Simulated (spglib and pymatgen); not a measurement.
```cif
data_O8Rb3ScV2
_chemical_formula_sum 'Rb3 Sc1 V2 O8'
_space_group_name_H-M_alt 'P-3m1'
_space_group_IT_number 164
_space_group_name_Hall '-P 3 2"'
_cell_length_a 5.92898
_cell_length_b 5.92898
_cell_length_c 7.90763
_cell_angle_alpha 90.000
_cell_angle_beta 90.000
_cell_angle_gamma 120.000
loop_
_atom_site_label
_atom_site_type_symbol
_atom_site_symmetry_multiplicity
_atom_site_Wyckoff_symbol
_atom_site_fract_x
_atom_site_fract_y
_atom_site_fract_z
_atom_site_occupancy
Rb1 Rb 2 d 0.66667 0.33333 0.29595 1
Rb2 Rb 1 a 0.00000 0.00000 0.00000 1
Sc1 Sc 1 b 0.00000 0.00000 0.50000 1
V1 V 2 d 0.33333 0.66667 0.26940 1
O1 O 2 d 0.33333 0.66667 0.05640 1
O2 O 6 i 0.17014 0.34028 0.34289 1
```

Q: Which lines does a powder of this crystal give with Fe Kα radiation (λ = 1.93735 Å)?

A: Simulated powder pattern, Fe Kα, λ = 1.93735 Å (kinematic, ideal powder, no thermal factors, no anomalous dispersion; the 30 strongest lines at most, above 1 %, up to 2θ = 90°):

| 2θ (°) | d (Å) | I/Imax (%) | hkl |
|---|---|---|---|
| 14.07 | 7.908 | 5.6 | (0001) |
| 26.00 | 4.306 | 7.4 | (1 0 -1 1)+(0 1 -1 1) |
| 28.36 | 3.954 | 7.1 | (0002) |
| 36.02 | 3.133 | 81 | (0 1 -1 2)+(1 0 -1 2) |
| 38.14 | 2.964 | 100 | (1 1 -2 0) |
| 43.12 | 2.636 | 15 | (0003) |
| 44.33 | 2.567 | 2.1 | (2 0 -2 0) |
| 46.74 | 2.442 | 15 | (0 2 -2 1)+(2 0 -2 1) |
| 48.21 | 2.372 | 3.4 | (1 1 -2 2) |
| 48.80 | 2.345 | 2.1 | (1 0 -1 3)+(0 1 -1 3) |
| 53.47 | 2.153 | 42 | (2 0 -2 2)+(0 2 -2 2) |
| 58.68 | 1.977 | 3.1 | (0004) |
| 58.91 | 1.970 | 13 | (1 1 -2 3) |
| 61.85 | 1.885 | 2.0 | (2 1 -3 1)+(1 2 -3 1) |
| 63.34 | 1.845 | 1.3 | (1 0 -1 4)+(0 1 -1 4) |
| 63.57 | 1.839 | 2.5 | (0 2 -2 3)+(2 0 -2 3) |
| 67.56 | 1.742 | 26 | (1 2 -3 2)+(2 1 -3 2) |
| 68.94 | 1.712 | 18 | (3 0 -3 0) |
| 72.17 | 1.645 | 18 | (1 1 -2 4) |
| 75.54 | 1.582 | 1.2 | (0005) |
| 76.15 | 1.571 | 1.0 | (3 0 -3 2)+(0 3 -3 2) |
| 76.40 | 1.566 | 3.7 | (0 2 -2 4)+(2 0 -2 4) |
| 79.72 | 1.511 | 4.1 | (0 1 -1 5)+(1 0 -1 5) |
| 81.61 | 1.482 | 18 | (2 2 -4 0) |
| 84.88 | 1.435 | 5.1 | (3 0 -3 3)+(0 3 -3 3) |
| 87.44 | 1.402 | 1.2 | (1 3 -4 1)+(3 1 -4 1) |
| 87.93 | 1.395 | 4.0 | (1 1 -2 5) |
| 88.52 | 1.388 | 1.7 | (2 2 -4 2) |
| 88.77 | 1.385 | 1.3 | (2 1 -3 4)+(1 2 -3 4) |

The structure is the DFT-relaxed one (GGA, GGA+U or r2SCAN) of Materials Project entry mp-1209347. Worked out with spglib and pymatgen to 0.01 Å.
